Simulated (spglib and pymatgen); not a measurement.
**Mg$_{2}$FeH$_{6}$: one structure**

```cif
data_H24Fe4Mg8
_chemical_formula_sum 'Mg8 Fe4 H24'
_space_group_name_H-M_alt 'Fm-3m'
_space_group_IT_number 225
_space_group_name_Hall '-F 4 2 3'
_cell_length_a 6.35506
_cell_length_b 6.35506
_cell_length_c 6.35506
_cell_angle_alpha 90.000
_cell_angle_beta 90.000
_cell_angle_gamma 90.000
loop_
_atom_site_label
_atom_site_type_symbol
_atom_site_symmetry_multiplicity
_atom_site_Wyckoff_symbol
_atom_site_fract_x
_atom_site_fract_y
_atom_site_fract_z
_atom_site_occupancy
Mg1 Mg 8 c 0.25000 0.25000 0.25000 1
Fe1 Fe 4 a 0.00000 0.00000 0.00000 1
H1 H 24 e 0.00000 0.00000 0.24297 1
```

Task: List the strongest reflections for Cu Kα radiation (λ = 1.54184 Å).

Result: Simulated powder pattern, Cu Kα, λ = 1.54184 Å (kinematic, ideal powder, no thermal factors, no anomalous dispersion; the 30 strongest lines at most, above 1 %, up to 2θ = 90°):

```tsv
2θ (°)	d (Å)	I/Imax (%)	hkl
24.26	3.669	81	(111)
28.08	3.178	1.6	(200)
40.13	2.247	100	(220)
47.45	1.916	36	(311)
58.06	1.589	19	(400)
63.84	1.458	13	(331)
72.92	1.297	31	(422)
78.15	1.223	9.5	(511)+(333)
86.66	1.123	10	(440)
```

Coordinates from mp-23804 of the Materials Project (computed, not measured). (spglib and pymatgen; tolerance 0.01 Å.)
